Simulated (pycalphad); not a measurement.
## Effect of Cu content in Al-Mg-Cu-Cr

Source of the numbers: pycalphad with the COST 507 light-alloy database (1999); pressure 1 atm. The data set is of 1999 and partly superseded. Not assessed as a whole: an extrapolation from subsystems, which can miss ternary compounds. Amounts are mole fractions of atoms. Kinetics are ignored, which matters at the lower temperatures.

**Question.** One of these alloys has its liquidus at 1104 K, its solidus at 780 K, and holds fcc 0.75, SPHASE 0.09, AL13CR2 0.09, TAU 0.07 at 350 K. Which?
(A) Al-5.07Mg-6.06Cu-1.18Cr (at.%)
(B) Al-5.07Mg-3.03Cu-1.18Cr (at.%)
(C) Al-5.07Mg-9.09Cu-1.18Cr (at.%)

**Answer.** B, Al-5.07Mg-3.03Cu-1.18Cr (at.%). The others: Al-5.07Mg-6.06Cu-1.18Cr (at.%), liquidus 1113, solidus 776; Al-5.07Mg-9.09Cu-1.18Cr (at.%), liquidus 1123, solidus 776

Database names, with the compositions (at.%) that they take in these runs: AL13CR2: Al 87 Cr 13; SPHASE: Al 50 Mg 25 Cu 25; TAU: Al 49-51 Mg 39 Cu 10.
